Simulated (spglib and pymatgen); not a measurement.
Simulated powder pattern, Cu Kα, λ = 1.54184 Å (kinematic, ideal powder, no thermal factors, no anomalous dispersion; the 14 strongest lines at most, above 1 %, up to 2θ = 90°):

| 2θ (°) | I/Imax (%) |
|---|---|
| 14.20 | 14 |
| 14.32 | 50 |
| 20.21 | 19 |
| 20.22 | 100 |
| 23.59 | 13 |
| 23.61 | 22 |
| 25.93 | 19 |
| 28.62 | 72 |
| 34.58 | 36 |
| 36.27 | 16 |
| 46.06 | 37 |
| 46.36 | 13 |
| 53.40 | 16 |
| 53.45 | 14 |

Pick the candidate that matches the pattern.
A) LiNbO3, P2₁/c (No. 14), a = 6.1867 Å, b = 8.2658 Å, c = 9.5093 Å, α = γ = 90.00°, β = 90.06°
B) CaNb2O6, Pbcn (No. 60), a = 15.0815 Å, b = 5.8197 Å, c = 5.2575 Å, α = β = γ = 90.00°
C) Li2Si2O5, Ccc2 (No. 37), a = 5.7908 Å, b = 14.6136 Å, c = 4.7695 Å, α = β = γ = 90.00°

A, LiNbO3, P2₁/c (No. 14), a = 6.1867 Å, b = 8.2658 Å, c = 9.5093 Å, α = γ = 90.00°, β = 90.06°

Other candidates: CaNb2O6, DFT-relaxed, Materials Project mp-17101; Li2Si2O5, DFT-relaxed, Materials Project mp-4117.

Coordinates from mp-1196213 of the Materials Project (computed, not measured). By spglib and pymatgen, symprec 0.01 Å.
